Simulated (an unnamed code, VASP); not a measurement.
# Ru4W: VASP beside the unnamed code

Wanted: the spread between two codes on one cell, functional and k mesh.

Program: the unnamed code. Level of theory: plane waves, with VASP 6.6.1 beside it; single point at PBEsol. Results are calculated unless marked as measured.

### 1. The starting structure

The cell holds 20 atoms: 16 Ru and 4 W. Its edges and angles: a = 6.340 Å, b = 5.491 Å, c = 22.966 Å, α = 90.0°, β = 90.0°, γ = 54.7°. It derives from W. As first built, before any earlier steps moved the atoms: kind: overlayer; added: Ru; how: two layers, both faces;. Regions: layer 1, 4 atoms (4 Ru); layer 2, 4 atoms (4 Ru); layer 3, 4 atoms (4 W); other layers, 8 atoms (8 Ru). Vacuum lies along c.

### 2. VASP: single point, PBEsol

With cell and atoms fixed, the geometry can't cause a difference; cores, projectors, grids and the points listed under the comparison can.

Lines of VASP's logs that name or quote its potential files are left out.

The input, INCAR:

```
SYSTEM = Ru4W
PREC = Normal
ENCUT = 330
EDIFF = 1E-05
NELM = 120
ISMEAR = 0
SIGMA = 0.1
LREAL = Auto
ALGO = Fast
GGA = PS
NBANDS = 153
LASPH = .TRUE.
LORBIT = 11
LWAVE = .FALSE.
LCHARG = .FALSE.
KPAR = 2
NCORE = 4
ICORELEVEL = 1
ISIF = 0
LVHAR = .TRUE.
```

The input, POSCAR:

```
Ru4W
1.0
    6.3400000000      0.0000000000      0.0000000000
    3.1700000000      4.4830569927      0.0000000000
    0.0000000000      0.0000000000     22.9661139854
Ru W
16 4
Direct
    0.0000000000      0.0000000000      0.6755527983
    0.5000000000      0.0000000000      0.6755527983
    0.0000000000      0.5000000000      0.6755527983
    0.5000000000      0.5000000000      0.6755527983
    0.7500000000      0.5000000000      0.5891024929
    0.2500000000      0.5000000000      0.5891024929
    0.7500000000      0.0000000000      0.5891024929
    0.2500000000      0.0000000000      0.5891024929
    0.7500000000      0.5000000000      0.4108975071
    0.2500000000      0.5000000000      0.4108975071
    0.7500000000      0.0000000000      0.4108975071
    0.2500000000      0.0000000000      0.4108975071
    0.0000000000      0.0000000000      0.3244472017
    0.5000000000      0.0000000000      0.3244472017
    0.0000000000      0.5000000000      0.3244472017
    0.5000000000      0.5000000000      0.3244472017
    0.0000000000      0.0000000000      0.5000000000
    0.5000000000      0.0000000000      0.5000000000
    0.0000000000      0.5000000000      0.5000000000
    0.5000000000      0.5000000000      0.5000000000
```

The input, KPOINTS:

```
Automatic mesh
0
Gamma
5 5 1
0 0 0
```

PAW data sets: Ru_pv and W (PBE family, release 64).

On the command line:

```
$ mpirun -np 8 vasp_std
```

Numbers of over 12 decimals in the logs are rounded to 6 here.

What it wrote:

```text
[banner, memory and clock lines left out]
running    8 mpi-ranks, on    1 nodes
 distrk:  each k-point on    4 cores,    2 groups
 distr:  one band on    4 cores,    1 groups

 POSCAR found type information on POSCAR RuW
 POSCAR found :  2 types and      20 ions
|                                                                             |
|               ----> ADVICE to this user running VASP <----                  |
|                                                                             |
|     You enforced a specific xc type in the INCAR file but a different       |
|     [... a line on the potential file left out ...]
|     I HOPE YOU KNOW WHAT YOU ARE DOING!                                     |
|                                                                             |

 LDA part: xc-table for (Slater+PW92), standard interpolation
 POSCAR, INCAR and KPOINTS ok, starting setup
 FFT: planning ... GRIDC
 FFT: planning ... GRID_SOFT
 FFT: planning ... GRID
 WAVECAR not read
 entering main loop
       N       E                     dE             d eps       ncg     rms          rms(c)
DAV:   1     0.181774965379E+04    0.18177E+04   -0.12602E+05  3610   0.109E+03
DAV:   2    -0.125494301870E+03   -0.19432E+04   -0.18602E+04  3002   0.378E+02
DAV:   3    -0.208426698966E+03   -0.82932E+02   -0.77214E+02  3580   0.698E+01
DAV:   4    -0.212246126927E+03   -0.38194E+01   -0.37019E+01  3628   0.117E+01
DAV:   5    -0.212427674102E+03   -0.18155E+00   -0.18032E+00  3828   0.225E+00    0.661E+01
RMM:   6    -0.233107012229E+03   -0.20679E+02   -0.82478E+01  3134   0.224E+01    0.487E+01
RMM:   7    -0.285291730609E+03   -0.52185E+02   -0.15530E+02  3660   0.252E+01    0.699E+01
RMM:   8    -0.199213761872E+03    0.86078E+02   -0.41289E+01  2867   0.138E+01    0.159E+01
RMM:   9    -0.197871502566E+03    0.13423E+01   -0.11856E+01  2899   0.634E+00    0.928E+00
RMM:  10    -0.197820192758E+03    0.51310E-01   -0.38761E+00  2938   0.460E+00    0.910E+00
RMM:  11    -0.197832927330E+03   -0.12735E-01   -0.87691E-01  3531   0.124E+00    0.819E+00
RMM:  12    -0.197421980578E+03    0.41095E+00   -0.84930E-01  3376   0.185E+00    0.407E+00
RMM:  13    -0.197390472982E+03    0.31508E-01   -0.23096E-01  3347   0.876E-01    0.255E+00
RMM:  14    -0.197407732991E+03   -0.17260E-01   -0.75856E-02  3208   0.576E-01    0.223E+00
[...]
RMM:  19    -0.197371657382E+03   -0.11952E-03   -0.65061E-04  3417   0.394E-02    0.436E-02
RMM:  20    -0.197371905710E+03   -0.24833E-03   -0.20384E-04  3279   0.251E-02    0.195E-02
RMM:  21    -0.197372081033E+03   -0.17532E-03   -0.10195E-04  2902   0.159E-02    0.582E-02
RMM:  22    -0.197372218221E+03   -0.13719E-03   -0.31360E-05  2266   0.102E-02    0.187E-02
RMM:  23    -0.197372289999E+03   -0.71778E-04   -0.84312E-06  1981   0.586E-03    0.124E-02
RMM:  24    -0.197372384829E+03   -0.94830E-04   -0.89051E-06  1874   0.618E-03    0.579E-03
RMM:  25    -0.197372414334E+03   -0.29506E-04   -0.35847E-06  1461   0.315E-03    0.680E-03
RMM:  26    -0.197372423619E+03   -0.92850E-05   -0.16744E-06  1101   0.226E-03
   1 F= -.19737242E+03 E0= -.19726779E+03  d E =-.209275E+00
```

Parts of OUTCAR (step 2):

```text
ion  position               nearest neighbor table
   1  0.000  0.000  0.676-   7 2.54   8 2.54   3 2.75   3 2.75   4 2.75   4 2.75   6 2.99   5 2.99
                             2 3.17   2 3.17
   2  0.500  0.000  0.676-   7 2.54   8 2.54   4 2.75   3 2.75   4 2.75   3 2.75   5 2.99   6 2.99
                             1 3.17   1 3.17
   3  0.000  0.500  0.676-   5 2.54   6 2.54   1 2.75   1 2.75   2 2.75   2 2.75   8 2.99   7 2.99
                             4 3.17   4 3.17
   4  0.500  0.500  0.676-   5 2.54   6 2.54   2 2.75   1 2.75   2 2.75   1 2.75   7 2.99   8 2.99
                             3 3.17   3 3.17
   5  0.750  0.500  0.589-   3 2.54   4 2.54  19 2.59  20 2.59   7 2.75   7 2.75   8 2.75   8 2.75
                             1 2.99   2 2.99  17 3.04  18 3.04   6 3.17   6 3.17
   6  0.250  0.500  0.589-   3 2.54   4 2.54  19 2.59  20 2.59   8 2.75   7 2.75   8 2.75   7 2.75
                             2 2.99   1 2.99  18 3.04  17 3.04   5 3.17   5 3.17
   7  0.750  0.000  0.589-   1 2.54   2 2.54  17 2.59  18 2.59   5 2.75   5 2.75   6 2.75   6 2.75
                             3 2.99   4 2.99  19 3.04  20 3.04   8 3.17   8 3.17
   8  0.250  0.000  0.589-   1 2.54   2 2.54  17 2.59  18 2.59   6 2.75   5 2.75   6 2.75   5 2.75
                             4 2.99   3 2.99  20 3.04  19 3.04   7 3.17   7 3.17
   9  0.750  0.500  0.411-  15 2.54  16 2.54  19 2.59  20 2.59  11 2.75  11 2.75  12 2.75  12 2.75
                            13 2.99  14 2.99  17 3.04  18 3.04  10 3.17  10 3.17
  10  0.250  0.500  0.411-  15 2.54  16 2.54  19 2.59  20 2.59  12 2.75  11 2.75  12 2.75  11 2.75
                            14 2.99  13 2.99  18 3.04  17 3.04   9 3.17   9 3.17
  11  0.750  0.000  0.411-  13 2.54  14 2.54  17 2.59  18 2.59   9 2.75   9 2.75  10 2.75  10 2.75
                            15 2.99  16 2.99  19 3.04  20 3.04  12 3.17  12 3.17
  12  0.250  0.000  0.411-  13 2.54  14 2.54  17 2.59  18 2.59  10 2.75   9 2.75  10 2.75   9 2.75
                            16 2.99  15 2.99  20 3.04  19 3.04  11 3.17  11 3.17
  13  0.000  0.000  0.324-  11 2.54  12 2.54  15 2.75  15 2.75  16 2.75  16 2.75  10 2.99   9 2.99
                            14 3.17  14 3.17
  14  0.500  0.000  0.324-  11 2.54  12 2.54  16 2.75  15 2.75  16 2.75  15 2.75   9 2.99  10 2.99
                            13 3.17  13 3.17
  15  0.000  0.500  0.324-   9 2.54  10 2.54  13 2.75  13 2.75  14 2.75  14 2.75  12 2.99  11 2.99
                            16 3.17  16 3.17
  16  0.500  0.500  0.324-   9 2.54  10 2.54  14 2.75  13 2.75  14 2.75  13 2.75  11 2.99  12 2.99
                            15 3.17  15 3.17
  17  0.000  0.000  0.500-   7 2.59   8 2.59  11 2.59  12 2.59  19 2.75  19 2.75  20 2.75  20 2.75
                            10 3.04   9 3.04   5 3.04   6 3.04  18 3.17  18 3.17
  18  0.500  0.000  0.500-   7 2.59   8 2.59  11 2.59  12 2.59  20 2.75  19 2.75  20 2.75  19 2.75
                             9 3.04  10 3.04   6 3.04   5 3.04  17 3.17  17 3.17
  19  0.000  0.500  0.500-   5 2.59   6 2.59   9 2.59  10 2.59  17 2.75  17 2.75  18 2.75  18 2.75
                            12 3.04  11 3.04   7 3.04   8 3.04  20 3.17  20 3.17
  20  0.500  0.500  0.500-   5 2.59   6 2.59   9 2.59  10 2.59  18 2.75  17 2.75  18 2.75  17 2.75
                            11 3.04  12 3.04   8 3.04   7 3.04  19 3.17  19 3.17

  LATTYP: Found a base centered orthorhombic cell.
 ALAT       =     6.3400000000
 B/A-ratio  =     1.4142135624
 C/A-ratio  =     3.6224154551

 Subroutine GETGRP returns: Found  8 space group operations
 (whereof  8 operations were pure point group operations)

The static configuration has the point symmetry D_2h.

 Found      9 irreducible k-points:

   k-points           NKPTS =      9   k-points in BZ     NKDIM =      9   number of bands    NBANDS=    153

   dimension x,y,z NGX =    28 NGY =   24 NGZ =  108
   dimension x,y,z NGXF=    56 NGYF=   48 NGZF=  216

   ENCUT  =  330.0 eV  24.25 Ry    4.92 a.u.   9.39  8.13 34.02*2*pi/ulx,y,z

   NELECT =     248.0000    total number of electrons

 k-points in reciprocal lattice and weights: Automatic mesh
   0.00000000  0.00000000  0.00000000       0.040
   0.20000000  0.00000000  0.00000000       0.160
   0.40000000  0.00000000  0.00000000       0.160
   0.00000000  0.20000000  0.00000000       0.080
   0.40000000  0.20000000  0.00000000       0.080
  -0.40000000  0.20000000  0.00000000       0.160
  -0.20000000  0.20000000  0.00000000       0.160
   0.00000000  0.40000000  0.00000000       0.080
  -0.20000000  0.40000000  0.00000000       0.080

 the core state eigenenergies are
   1-  1s -21928.1155  2s  -3148.3800  2p  -2818.9240  3s   -550.0027  3p   -441.7749
       3d   -267.7689  4s    -70.5244
   2-  1s -21928.1155  2s  -3148.3800  2p  -2818.9240  3s   -550.0027  3p   -441.7749
       3d   -267.7689  4s    -70.5244
   3-  1s -21928.1155  2s  -3148.3800  2p  -2818.9240  3s   -550.0027  3p   -441.7749
       3d   -267.7689  4s    -70.5244
   4-  1s -21928.1155  2s  -3148.3800  2p  -2818.9240  3s   -550.0027  3p   -441.7749
       3d   -267.7689  4s    -70.5244
   5-  1s -21928.3351  2s  -3148.6914  2p  -2819.2264  3s   -550.3352  3p   -442.1074
       3d   -268.1044  4s    -70.9169
   6-  1s -21928.3351  2s  -3148.6914  2p  -2819.2264  3s   -550.3352  3p   -442.1074
       3d   -268.1044  4s    -70.9169
   7-  1s -21928.3351  2s  -3148.6914  2p  -2819.2264  3s   -550.3352  3p   -442.1074
       3d   -268.1044  4s    -70.9169
   8-  1s -21928.3351  2s  -3148.6914  2p  -2819.2264  3s   -550.3352  3p   -442.1074
       3d   -268.1044  4s    -70.9169
   9-  1s -21928.3351  2s  -3148.6914  2p  -2819.2264  3s   -550.3352  3p   -442.1074
       3d   -268.1044  4s    -70.9169
  10-  1s -21928.3351  2s  -3148.6914  2p  -2819.2264  3s   -550.3352  3p   -442.1074
       3d   -268.1044  4s    -70.9169
  11-  1s -21928.3351  2s  -3148.6914  2p  -2819.2264  3s   -550.3352  3p   -442.1074
       3d   -268.1044  4s    -70.9169
  12-  1s -21928.3351  2s  -3148.6914  2p  -2819.2264  3s   -550.3352  3p   -442.1074
       3d   -268.1044  4s    -70.9169
  13-  1s -21928.1155  2s  -3148.3800  2p  -2818.9240  3s   -550.0027  3p   -441.7749
       3d   -267.7689  4s    -70.5244
  14-  1s -21928.1155  2s  -3148.3800  2p  -2818.9240  3s   -550.0027  3p   -441.7749
       3d   -267.7689  4s    -70.5244
  15-  1s -21928.1155  2s  -3148.3800  2p  -2818.9240  3s   -550.0027  3p   -441.7749
       3d   -267.7689  4s    -70.5244
  16-  1s -21928.1155  2s  -3148.3800  2p  -2818.9240  3s   -550.0027  3p   -441.7749
       3d   -267.7689  4s    -70.5244
  17-  1s -69460.9134  2s -11981.7210  2p -10475.3123  3s  -2754.4458  3p  -2308.5578
       3d  -1796.5166  4s   -562.9327  4p   -416.7174  4d   -231.5956  4f    -26.4864
       5s    -72.1461  5p    -36.3464
  18-  1s -69460.9134  2s -11981.7210  2p -10475.3123  3s  -2754.4458  3p  -2308.5578
       3d  -1796.5166  4s   -562.9327  4p   -416.7174  4d   -231.5956  4f    -26.4864
       5s    -72.1461  5p    -36.3464
  19-  1s -69460.9134  2s -11981.7210  2p -10475.3123  3s  -2754.4458  3p  -2308.5578
       3d  -1796.5166  4s   -562.9327  4p   -416.7174  4d   -231.5956  4f    -26.4864
       5s    -72.1461  5p    -36.3464
  20-  1s -69460.9134  2s -11981.7210  2p -10475.3123  3s  -2754.4458  3p  -2308.5578
       3d  -1796.5166  4s   -562.9327  4p   -416.7174  4d   -231.5956  4f    -26.4864
       5s    -72.1461  5p    -36.3464

 E-fermi :   2.0905

 k-point     1 :       0.0000    0.0000    0.0000
  band No.  band energies     occupation
    ...
    113       1.8263      1.99981
    114       1.8759      1.99759
    115       1.9455      1.95965
    116       1.9455      1.95963
    117       2.1374      0.50641
    118       2.1391      0.49190
    119       2.1449      0.44145
    120       2.1449      0.44135
    121       2.2299      0.04865
    122       2.2484      0.02548
    ...

 k-point     2 :       0.2000    0.0000    0.0000
  band No.  band energies     occupation
    ...
    119       1.9696      1.91257
    120       1.9983      1.80766
    121       2.0739      1.18466
    122       2.1010      0.88196
    123       2.1091      0.79220
    124       2.2133      0.08228
    125       2.2135      0.08186
    126       2.2477      0.02618
    127       2.3190      0.00123
    128       2.3720      0.00007
    ...

 k-point     3 :       0.4000    0.0000    0.0000
  band No.  band energies     occupation
    ...
    122       1.8685      1.99830
    123       2.0338      1.57741
    124       2.0897      1.00916
    125       2.1193      0.68330
    126       2.1369      0.51158
    127       2.1568      0.34790
    128       2.2216      0.06365
    129       2.2256      0.05591
    130       2.2486      0.02531
    131       2.2774      0.00821
    ...

  energy-cutoff  :      330.00
  volume of cell :      652.76
      direct lattice vectors                 reciprocal lattice vectors
     6.340000000  0.000000000  0.000000000     0.157728707 -0.111531038  0.000000000
     3.170000000  4.483056993  0.000000000     0.000000000  0.223062076  0.000000000
     0.000000000  0.000000000 22.966113985     0.000000000  0.000000000  0.043542412

 POSITION                                       TOTAL-FORCE (eV/Angst)
 -----------------------------------------------------------------------------------
      0.00000      0.00000     15.51482         0.000000     -0.000000     -0.046737
      3.17000      0.00000     15.51482        -0.000000      0.000000     -0.046737
      1.58500      2.24153     15.51482        -0.000000      0.000000     -0.046737
      4.75500      2.24153     15.51482         0.000000     -0.000000     -0.046737
      6.34000      2.24153     13.52940         0.000000     -0.000000      0.128294
      3.17000      2.24153     13.52940         0.000000      0.000000      0.128294
      4.75500      0.00000     13.52940         0.000000     -0.000000      0.128294
      1.58500      0.00000     13.52940         0.000000     -0.000000      0.128294
      6.34000      2.24153      9.43672         0.000000      0.000000     -0.128294
      3.17000      2.24153      9.43672        -0.000000      0.000000     -0.128294
      4.75500      0.00000      9.43672        -0.000000      0.000000     -0.128294
      1.58500      0.00000      9.43672         0.000000     -0.000000     -0.128294
      0.00000      0.00000      7.45129        -0.000000     -0.000000      0.046737
      3.17000      0.00000      7.45129        -0.000000      0.000000      0.046737
      1.58500      2.24153      7.45129        -0.000000     -0.000000      0.046737
      4.75500      2.24153      7.45129        -0.000000      0.000000      0.046737
      0.00000      0.00000     11.48306         0.000000      0.000000     -0.000000
      3.17000      0.00000     11.48306         0.000000      0.000000     -0.000000
      1.58500      2.24153     11.48306         0.000000      0.000000     -0.000000
      4.75500      2.24153     11.48306         0.000000      0.000000     -0.000000
 -----------------------------------------------------------------------------------
    total drift:                                0.000000      0.000000     -0.000000

  FREE ENERGIE OF THE ION-ELECTRON SYSTEM (eV)
  ---------------------------------------------------
  free  energy   TOTEN  =      -197.3724236192 eV

  energy  without entropy=     -197.1631490261  energy(sigma->0) =     -197.26778632

 total charge
# of ion       s       p       d       tot
------------------------------------------
    1        0.362   6.178   5.900  12.440
    2        0.362   6.178   5.900  12.440
    3        0.362   6.178   5.900  12.440
    4        0.362   6.178   5.900  12.440
    5        0.391   6.305   5.964  12.661
    6        0.391   6.305   5.964  12.661
    7        0.391   6.305   5.964  12.661
    8        0.391   6.305   5.964  12.661
    9        0.391   6.305   5.964  12.661
   10        0.391   6.305   5.964  12.661
   11        0.391   6.305   5.964  12.661
   12        0.391   6.305   5.964  12.661
   13        0.362   6.178   5.900  12.440
   14        0.362   6.178   5.900  12.440
   15        0.362   6.178   5.900  12.440
   16        0.362   6.178   5.900  12.440
   17        0.698   0.683   4.232   5.614
   18        0.698   0.683   4.232   5.614
   19        0.698   0.683   4.232   5.614
   20        0.698   0.683   4.232   5.614
--------------------------------------------------
tot          8.821 102.603 111.839 223.263

[... 3 further parts left out ...]
```

The data set W keeps the semicore shell frozen, which is cheaper and a little less accurate.

(Continued in part 2 of 2.)

[Lines on the potential files, build, host, timing and source positions are cut from VASP's logs without a mark.]

[Logs are printed without paths, hosts, clocks, repeated set-up lines and the standing remarks that a program may print on its own settings, such as how far it seeks lower states.]

[Hosts, paths, dates, database ids (printed as entryN), source tags and the programs' standing remarks are cut or masked in the printed files.]
